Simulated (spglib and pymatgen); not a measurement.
Mn2Pb2O5 in Pnma

Space group Pnma (No. 62); a = 5.8442 Å, b = 3.9261 Å, c = 21.7456 Å, α = β = γ = 90.00°

```csv
atom,site,symmetry,x,y,z
Mn,4c,.m.,0.4491,0.2500,0.4472
Mn,4c,.m.,0.4603,0.2500,0.1850
Pb,4c,.m.,0.0558,0.2500,0.5723
Pb,4c,.m.,0.0806,0.2500,0.8097
O,4c,.m.,0.0175,0.2500,0.6811
O,4c,.m.,0.2343,0.2500,0.2575
O,4c,.m.,0.1976,0.2500,0.3899
O,4c,.m.,0.2262,0.2500,0.1153
O,4c,.m.,0.0759,0.2500,0.9659
```

Question: Do the factor-group analysis of the Γ-point phonons.

Answer: Point group mmm, 36 atoms in the primitive cell, 108 modes. Γ = 18Ag + 9B1g + 18B2g + 9B3g + 9Au + 18B1u + 9B2u + 18B3u. Acoustic: B1u + B2u + B3u. IR active: 17B1u + 8B2u + 17B3u. Raman active: 18Ag + 9B1g + 18B2g + 9B3g. Silent: 9Au. (Labels as in phonopy's character tables, standard setting.)

The structure is the DFT-relaxed one (GGA, GGA+U or r2SCAN) of Materials Project entry mp-1204982. By spglib and pymatgen, symprec 0.01 Å.
